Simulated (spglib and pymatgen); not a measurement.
KHCO2: orthorhombic, a = 5.9312 Å, b = 6.9512 Å, c = 7.0518 Å, α = 90.00°, β = 90.00°, γ = 90.00°.

Give the spacings of the planes (2 -2 1) and (0 3 -2) and the angle between them.

d(2 -2 1) = 2.149 Å, d(0 3 -2) = 1.936 Å, angle between normals 133.2°; both lie in the zone [146].

Compute d for (2 -2 3) and (-1 0 2) and their interplanar angle.

d(2 -2 3) = 1.628 Å, d(-1 0 2) = 3.031 Å, angle between normals 71.7°; both lie in the zone [-4 -7 -2].

Compute d for (-1 -1 3) and (-1 3 -1) and their interplanar angle.

d(-1 -1 3) = 2.085 Å, d(-1 3 -1) = 2.064 Å, angle between normals 113.9°; both lie in the zone [-2 -1 -1].

Structure: Materials Project mp-643989, relaxed with DFT. (spglib and pymatgen; tolerance 0.01 Å.)
